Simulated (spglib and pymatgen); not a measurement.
## CaFeO2 structure problem

Space group P-42₁m (No. 113); a = 5.564 Å, b = 5.564 Å, c = 3.452 Å, α = 90.00°, β = 90.00°, γ = 90.00°

```tsv
atom	site	symmetry	x	y	z
Ca	2c	2.mm	0.5000	0.0000	0.4019
Fe	2a	-4..	0.0000	0.0000	0.0000
O	4e	..m	0.2185	0.2815	0.1364
```

**Question.** With the formal charges Ca +2, Fe +2, O -2, give the electrostatic site potentials and the Ewald energy per formula unit.

**Answer.** Ewald energy -87.18 eV per CaFeO2 (-8412 kJ/mol). Potentials: Ca (2c) -20.66 V, Fe (2a) -23.24 V, O (4e) 21.64 V (zero of potential: the cell average). This is the point-charge term alone, without repulsion, polarisation or covalency.

Structure: Materials Project mp-1079680, relaxed with DFT. Analysis: spglib and pymatgen, 0.01 Å.
